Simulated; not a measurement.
Breaking a bond: CH (cation, charge +1), singlet.

- RMP2 = MP2 on RHF/aug-cc-pVQZ, frozen core
- NEVPT4(SD) = FIC NEVPT4(SD) on CASSCF(4,5)/aug-cc-pVQZ, frozen core
- RKS-BLYP = restricted BLYP/aug-cc-pVQZ run with an electronic-structure code

Total energies in hartree (comparable only within one method and basis):

| R / Å | RMP2 | NEVPT4(SD) | RKS-BLYP |
|---|---|---|---|
| 0.85 | -37.92960 | -37.95618 | -38.00653 |
| 0.93 | -37.97090 | -37.99764 | -38.04854 |
| 0.96 | -37.98073 | -38.00757 | -38.05878 |
| 1.02 | -37.99360 | -38.02068 | -38.07266 |
| 1.06 | -37.99818 | -38.02548 | -38.07806 |
| 1.09 | -37.99997 | -38.02745 | -38.08051 |
| 1.14 | -38.00043 | -38.02825 | -38.08216 |
| 1.16 | -37.99988 | -38.02785 | -38.08211 |
| 1.21 | -37.99704 | -38.02544 | -38.08060 |
| 1.26 | -37.99255 | -38.02143 | -38.07750 |
| 1.35 | -37.98164 | -38.01153 | -38.06919 |
| 1.44 | -37.96857 | -37.99967 | -38.05880 |
| 1.54 | -37.95296 | -37.98563 | -38.04612 |
| 1.71 | -37.92635 | -37.96224 | -38.02424 |
| 1.88 | -37.90169 | -37.94144 | -38.00382 |
| 2.08 | -37.87646 | -37.92142 | -37.98290 |
| 2.31 | -37.85279 | -37.90440 | -37.96334 |
| 2.52 | -37.83579 | -37.89376 | -37.94941 |
| 2.81 | -37.81846 | -37.88484 | -37.93540 |
| 3.07 | -37.80793 | — | -37.92693 |
| 3.45 | -37.79913 | — | -37.91954 |
| 3.98 | -37.79619 | — | -37.91539 |

Dashes: no converged value, or the column stops at the first point that the program doubted or that broke a chosen test of continuity, which isn't proof of a fault.

The scan ran from 0.85 to 4.54 Å; beyond the distances shown full CI changes its symmetry label. The restricted form behind RMP2, RKS-BLYP keeps the bonding electrons paired and can't separate into open-shell fragments. The T1 diagnostic of CCSD on the restricted reference of RMP2 exceeds 0.045 at 2.31 to 3.98 Å.
